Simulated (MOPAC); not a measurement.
Input for MOPAC: AM1 on C2H6BBr (SMILES CCBBr), a point of a torsion scan.

```
AM1 1SCF PRECISE CHARGE=0 THREADS=1
C2H6BBr

C     -0.93359944 1     0.77450613 1    -0.10161423 1
C     -0.23113977 1    -0.58755991 1    -0.05617407 1
B      1.25465019 1    -0.59473646 1     0.46643991 1
Br     2.36530973 1     0.87995867 1     0.22619895 1
H     -1.01567698 1     1.19367398 1     0.89957614 1
H     -1.93633639 1     0.67621864 1    -0.51205089 1
H     -0.37980965 1     1.47855652 1    -0.71980134 1
H     -0.20826779 1    -0.99435014 1    -1.07677733 1
H     -0.84945177 1    -1.28852274 1     0.51242843 1
H      1.72359666 1    -1.54847908 1     0.96350827 1
```

The log:

```
*******************************************************************************
 **                                                                           **
 **                              MOPAC v23.2.5                                **
 **                                                                           **
 *******************************************************************************
 ** MOPAC's Digital Object Identifier: https://doi.org/10.5281/zenodo.6511958 **
 **                                                                           **
 ** Please cite the open-source release paper for use of this MOPAC version:  **
 ** J. E. Moussa and J. J. P. Stewart (2026)                                  **
 ** MOPAC: An open-source semiempirical molecular orbital program             **
 ** J. Open Source Softw., 11(119), 8025, https://doi.org/10.21105/joss.08025 **
 *******************************************************************************

                              AM1 CALCULATION RESULTS

 *******************************************************************************
 *  AM1        - The AM1 Hamiltonian to be used
 *
 *
 *
 *                 CHARGE ON SYSTEM = 0
 *
 *
 *
 *  PRECISE    - TIGHTER CRITERIA TO BE USED
 *  1SCF       - DO 1 SCF AND THEN STOP
 *  THREADS=1  - MULTI-THREADING NOT USED
 *  T=         - A TIME OF 172800.0 SECONDS REQUESTED
 *  DUMP=N     - RESTART FILE WRITTEN EVERY 7200.0 SECONDS REQUESTED
 *******************************************************************************
AM1 1SCF PRECISE CHARGE=0 THREADS=1
 C2H6BBr

   ATOM   CHEMICAL          X               Y               Z
  NUMBER   SYMBOL      (ANGSTROMS)     (ANGSTROMS)     (ANGSTROMS)

     1       C         -0.93359944  *   0.77450613  *  -0.10161423  *
     2       C         -0.23113977  *  -0.58755991  *  -0.05617407  *
     3       B          1.25465019  *  -0.59473646  *   0.46643991  *
     4      Br          2.36530973  *   0.87995867  *   0.22619895  *
     5       H         -1.01567698  *   1.19367398  *   0.89957614  *
     6       H         -1.93633639  *   0.67621864  *  -0.51205089  *
     7       H         -0.37980965  *   1.47855652  *  -0.71980134  *
     8       H         -0.20826779  *  -0.99435014  *  -1.07677733  *
     9       H         -0.84945177  *  -1.28852274  *   0.51242843  *
    10       H          1.72359666  *  -1.54847908  *   0.96350827  *



          CARTESIAN COORDINATES

    NO.       ATOM           X           Y           Z

     1         C         -0.9336      0.7745     -0.1016
     2         C         -0.2311     -0.5876     -0.0562
     3         B          1.2547     -0.5947      0.4664
     4        Br          2.3653      0.8800      0.2262
     5         H         -1.0157      1.1937      0.8996
     6         H         -1.9363      0.6762     -0.5121
     7         H         -0.3798      1.4786     -0.7198
     8         H         -0.2083     -0.9944     -1.0768
     9         H         -0.8495     -1.2885      0.5124
    10         H          1.7236     -1.5485      0.9635

  H: (AM1): M.J.S. DEWAR ET AL, J. AM. CHEM. SOC. 107 3902-3909 (1985)
  B: (AM1): M.J.S. DEWAR ET AL, ORGANOMETALLICS, 7, 513-521 (1988)
  C: (AM1): M.J.S. DEWAR ET AL, J. AM. CHEM. SOC. 107 3902-3909 (1985)
 Br: (AM1): M.J.S. DEWAR AND E. G. ZOEBISCH, THEOCHEM, 180, 1 (1988).

           Empirical Formula: C2 H6 B Br  =    10 atoms



      MOLECULAR POINT GROUP   :   C1


      RHF CALCULATION, NO. OF DOUBLY OCCUPIED LEVELS = 12


 -------------------------------------------------------------------------------
 AM1 1SCF PRECISE CHARGE=0 THREADS=1
 C2H6BBr



     1SCF WAS SPECIFIED, SO BFGS WAS NOT USED
     SCF FIELD WAS ACHIEVED


                              AM1 CALCULATION
                                                       MOPAC v23.2.5 Linux




          FINAL HEAT OF FORMATION =        -20.93968 KCAL/MOL =     -87.61163 KJ/MOL


          COSMO AREA              =        118.85 SQUARE ANGSTROMS
          COSMO VOLUME            =        107.11 CUBIC ANGSTROMS

          IONIZATION POTENTIAL    =         10.529754 EV
          HOMO LUMO ENERGIES (EV) =        -10.530  0.797
          NO. OF FILLED LEVELS    =         12
          MOLECULAR WEIGHT        =        120.7834         POINT GROUP:  C1

          MOLECULAR DIMENSIONS (Angstroms)

            Atom       Atom       Distance
            H    10    H     6     4.53008
            H     9   Br     4     3.61219
            H     5    H     8     2.72316


          SCF CALCULATIONS        =          1





   ATOM   CHEMICAL          X               Y               Z
  NUMBER   SYMBOL      (ANGSTROMS)     (ANGSTROMS)     (ANGSTROMS)

     1       C         -0.93359944  *   0.77450613  *  -0.10161423  *
     2       C         -0.23113977  *  -0.58755991  *  -0.05617407  *
     3       B          1.25465019  *  -0.59473646  *   0.46643991  *
     4      Br          2.36530973  *   0.87995867  *   0.22619895  *
     5       H         -1.01567698  *   1.19367398  *   0.89957614  *
     6       H         -1.93633639  *   0.67621864  *  -0.51205089  *
     7       H         -0.37980965  *   1.47855652  *  -0.71980134  *
     8       H         -0.20826779  *  -0.99435014  *  -1.07677733  *
     9       H         -0.84945177  *  -1.28852274  *   0.51242843  *
    10       H          1.72359666  *  -1.54847908  *   0.96350827  *

                             CARTESIAN COORDINATES

   1    C       -0.933599440     0.774506130    -0.101614230
   2    C       -0.231139770    -0.587559910    -0.056174070
   3    B        1.254650190    -0.594736460     0.466439910
   4   Br        2.365309730     0.879958670     0.226198950
   5    H       -1.015676980     1.193673980     0.899576140
   6    H       -1.936336390     0.676218640    -0.512050890
   7    H       -0.379809650     1.478556520    -0.719801340
   8    H       -0.208267790    -0.994350140    -1.076777330
   9    H       -0.849451770    -1.288522740     0.512428430
  10    H        1.723596660    -1.548479080     0.963508270


           Empirical Formula: C2 H6 B Br  =    10 atoms



      MOLECULAR POINT GROUP   :   C1


                  EIGENVALUES
 -34.10509 -31.36837 -25.17657 -19.86983 -15.46040 -14.92832 -13.60057 -12.51417
 -12.20127 -11.83120 -11.45494 -10.52975   0.79665   0.90407   3.61043   3.98420
   4.33816   4.63211   4.82888   4.87622   5.19294   5.25809


              NET ATOMIC CHARGES AND DIPOLE CONTRIBUTIONS

  ATOM NO.   TYPE          CHARGE      No. of ELECS.   s-Pop       p-Pop
    1          C          -0.200588        4.2006     1.21442     2.98617
    2          C          -0.286590        4.2866     1.23680     3.04979
    3          B           0.183148        2.8169     1.24897     1.56788
    4         Br          -0.107041        7.1070     1.95834     5.14870
    5          H           0.073080        0.9269     0.92692
    6          H           0.073824        0.9262     0.92618
    7          H           0.082376        0.9176     0.91762
    8          H           0.102948        0.8971     0.89705
    9          H           0.095095        0.9049     0.90490
   10          H          -0.016252        1.0163     1.01625
 DIPOLE           X         Y         Z       TOTAL
 POINT-CHG.    -0.714    -0.629    -0.055     0.953
 HYBRID        -0.552    -0.417    -0.059     0.694
 SUM           -1.266    -1.045    -0.114     1.646


          ATOMIC ORBITAL ELECTRON POPULATIONS

     Atom    s        px        py        pz
    1  C   1.21442   1.00181   0.95885   1.02551
    2  C   1.23680   1.02683   0.98890   1.03406
    3  B   1.24897   0.66612   0.63200   0.26977
    4 Br   1.95834   1.70875   1.53909   1.90086
    5  H   0.92692
    6  H   0.92618
    7  H   0.91762
    8  H   0.89705
    9  H   0.90490
   10  H   1.01625

 **********************
 *                    *
 * JOB ENDED NORMALLY *
 *                    *
 **********************




 == MOPAC DONE ==
```

The run finished.

Cost: around 0.03 core-seconds (rough).
